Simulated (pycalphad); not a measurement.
Phase fractions of Cu-89.7Al-1.3Li (at.%)

CALPHAD calculation (pycalphad, COST 507 light-alloy database (1999)), 1 atm. The database dates from 1999; later assessments differ in places, in temperatures and in the compounds included. Amounts are mole fractions of atoms.

| T (°C) | liquid | fcc | ALCU_THETA | ALCULI_TB |
|---|---|---|---|---|
| 627 | 1.000 | - | - | - |
| 577 | 0.646 | 0.354 | - | - |
| 527 | - | 0.772 | 0.228 | - |
| 477 | - | 0.754 | 0.246 | - |
| 427 | - | 0.743 | 0.201 | 0.056 |
| 377 | - | 0.735 | 0.167 | 0.098 |
| 327 | - | 0.730 | 0.144 | 0.126 |
| 277 | - | 0.727 | 0.130 | 0.143 |
| 227 | - | 0.725 | 0.121 | 0.154 |

Database names, with the compositions (at.%) that they take in these runs: ALCU_THETA: Al 67 Cu 32; ALCULI_TB: Al 60 Cu 32 Li 8.
